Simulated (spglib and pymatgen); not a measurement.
**Tb(Ni$_{2}$As)$_{2}$ in P4₂/mnm**

```cif
data_As4Ni8Tb2
_chemical_formula_sum 'Tb2 Ni8 As4'
_space_group_name_H-M_alt 'P42/mnm'
_space_group_IT_number 136
_space_group_name_Hall '-P 4n 2n'
_cell_length_a 7.21147
_cell_length_b 7.21147
_cell_length_c 3.73980
_cell_angle_alpha 90.000
_cell_angle_beta 90.000
_cell_angle_gamma 90.000
loop_
_atom_site_label
_atom_site_type_symbol
_atom_site_symmetry_multiplicity
_atom_site_Wyckoff_symbol
_atom_site_fract_x
_atom_site_fract_y
_atom_site_fract_z
_atom_site_occupancy
Tb1 Tb 2 b 0.00000 0.00000 0.50000 1
Ni1 Ni 8 i 0.08846 0.34723 0.00000 1
As1 As 4 g 0.28169 0.28169 0.50000 1
```

Question: What layers does a cut along (101) meet, and what is the surface unit cell?

Answer: Surface mesh 7.211 Å × 8.124 Å, angle 90.0°, area 58.58 Å². The stacking repeats (up to a lateral shift) every 3.320 Å. Layers (atoms within 0.1 Å grouped), per mesh:

```
layer  height (Å)  atoms  gap to next (Å)
-----  ----------  -----  ---------------
1            0.00    Ni2             0.43
2            0.43    As2             0.43
3            0.86    Ni2             0.51
4            1.37    Tb2             0.51
5            1.87    Ni2             0.43
6            2.30    As2             0.43
7            2.73    Ni2             0.59
```

The structure is the DFT-relaxed one (GGA, GGA+U or r2SCAN) of Materials Project entry mp-1103784. By spglib and pymatgen, symprec 0.01 Å.
